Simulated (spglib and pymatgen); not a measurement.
**DyAsO$_{4}$ in I4₁/amd**

Space group I4₁/amd, origin choice 1 (No. 141); a = b = 7.060 Å, c = 6.307 Å, α = β = γ = 90.00°

```
atom  site  symmetry       x       y       z
----  ----  --------  ------  ------  ------
Dy      4b      -4m2  0.0000  0.0000  0.5000
As      4a      -4m2  0.0000  0.0000  0.0000
O      16h       .m.  0.1819  0.0000  0.1753
```

Q: Decompose the zone-centre vibrations into irreducible representations and say which are IR or Raman active.

A: Point group 4/mmm, 12 atoms in the primitive cell, 36 modes. Γ = 2A1g + A2g + 4B1g + B2g + 5Eg + A1u + 4A2u + B1u + 2B2u + 5Eu. Acoustic: A2u + Eu. IR active: 3A2u + 4Eu. Raman active: 2A1g + 4B1g + B2g + 5Eg. Silent: A2g + A1u + B1u + 2B2u. (Labels as in phonopy's character tables, standard setting.)

Coordinates from mp-5632 of the Materials Project (computed, not measured). By spglib and pymatgen, symprec 0.01 Å.
